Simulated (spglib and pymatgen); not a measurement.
CdPt: one structure

```
CELL_PARAMETERS angstrom
      2.98546     0.00000     0.00000
      0.00000     2.98546     0.00000
      0.00000     0.00000     3.84605
ATOMIC_POSITIONS crystal
  Cd 0.00000 0.00000 0.00000
  Pt 0.50000 0.50000 0.50000
```

Find the space group, the conventional cell and the occupied Wyckoff positions.

Tetragonal, point group 4/mmm, Pearson symbol tP2; the primitive cell holds 2 atoms. Sites, in one of the equivalent choices of origin:

Space group P4/mmm (No. 123); a = 2.9855 Å, b = 2.9855 Å, c = 3.8460 Å, α = 90.00°, β = 90.00°, γ = 90.00°

```
atom  site  symmetry       x       y       z
----  ----  --------  ------  ------  ------
Cd      1a     4/mmm  0.0000  0.0000  0.0000
Pt      1d     4/mmm  0.5000  0.5000  0.5000
```

Coordinates from mp-1194 of the Materials Project (computed, not measured). (spglib and pymatgen; tolerance 0.01 Å.)
